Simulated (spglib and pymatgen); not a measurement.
Space group Fm-3m (No. 225); a = b = c = 8.5713 Å, α = β = γ = 90.00°

```json
[
 {"atom": "Na", "site": "4b", "symmetry": "m-3m", "x": "0.5000", "y": "0.5000", "z": "0.5000"},
 {"atom": "Ga", "site": "4a", "symmetry": "m-3m", "x": "0.0000", "y": "0.0000", "z": "0.0000"},
 {"atom": "H", "site": "32f", "symmetry": ".3m", "x": "0.1807", "y": "0.1807", "z": "0.1807"},
 {"atom": "N", "site": "8c", "symmetry": "-43m", "x": "0.2500", "y": "0.2500", "z": "0.2500"},
 {"atom": "F", "site": "24e", "symmetry": "4m.m", "x": "0.0000", "y": "0.0000", "z": "0.2248"}
]
```

Problem. List the spots of the zero-order Laue zone for the beam along [210].

Solution. one of each Friedel pair, out to 0.70 1/Å (kinematic intensities, thin crystal, no double diffraction; above 0.5 % of the strongest):

```csv
hkl,g (1/Å),d (Å),I (%)
002,0.233,4.286,14
004,0.467,2.143,100
2 -4 0,0.522,1.917,8.3
2 -4 2,0.572,1.750,6.0
2 -4 -2,0.572,1.750,6.0
2 -4 4,0.700,1.429,3.6
2 -4 -4,0.700,1.429,3.6
006,0.700,1.429,14
```

Structure: Materials Project mp-865095, relaxed with DFT. Analysis: spglib and pymatgen, 0.01 Å.
